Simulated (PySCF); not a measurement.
Gas-phase reaction: 2 InCl₂ + 2 H₂ = 2 InH₂Cl + Cl₂

Computed with PySCF (xtb for GFN2) and rigid-rotor harmonic-oscillator thermochemistry at 1 bar. † marks an energy on the PBE0/def2-TZVP geometry and frequencies; other levels use their own. MP2 and CCSD(T) freeze the core. Open shells (unrestricted): InCl₂ (multiplicity 2); the rest are closed-shell singlets. GFN2 has no spin-polarisation term. In: scalar-relativistic def2 core potential, no spin-orbit coupling. InCl₂, InH₂Cl: computed as isolated molecules; such fragments, hydroxides, amides, oligomers or adducts are transient or little studied in the gas. MP2 isn't extrapolated to the basis-set limit; its ΔH°(298 K) is 289.2 kJ in def2-SVP and 266.2 kJ in def2-TZVPP. CCSD(T) isn't extrapolated to the basis-set limit; its ΔH°(298 K) is 265.5 kJ in def2-SVP and 244.6 kJ in def2-TZVPP. The harmonic model lacks anharmonicity and excited electronic states, which grow with temperature; levels with a mode under 35 cm⁻¹ are left out. Soft modes under 120 cm⁻¹ make the harmonic entropy rough for InCl₂.

ΔH° and ΔS° at 298 K: CCSD(T)/def2-SVP† 266 kJ, -114 J/K; CCSD(T)/def2-TZVPP† 245 kJ, -114 J/K; GFN2-xTB 269 kJ, -125 J/K; HF/def2-TZVP† 316 kJ, -114 J/K; MP2/def2-TZVPP† 266 kJ, -114 J/K; PBE/def2-SVP 272 kJ, -116 J/K.

Q: With the heat capacities included, give log10 K (1 bar) at 600, 1000, 1200, 1400, 2500 K from CCSD(T)/def2-SVP†, CCSD(T)/def2-TZVPP†, GFN2-xTB, HF/def2-TZVP†, MP2/def2-TZVPP†, PBE/def2-SVP.

A: 
```tsv
T (K)	CCSD(T)/def2-SVP†	CCSD(T)/def2-TZVPP†	GFN2-xTB	HF/def2-TZVP†	MP2/def2-TZVPP†	PBE/def2-SVP
600	-29.2	-27.4	-30.1	-33.6	-29.3	-29.9
1000	-20.1	-19.0	-20.8	-22.7	-20.1	-20.5
1200	-17.8	-16.9	-18.4	-20.0	-17.8	-18.1
1400	-16.1	-15.3	-16.7	-18.0	-16.1	-16.4
2500	-11.6	-11.1	-12.0	-12.6	-11.6	-11.8
```
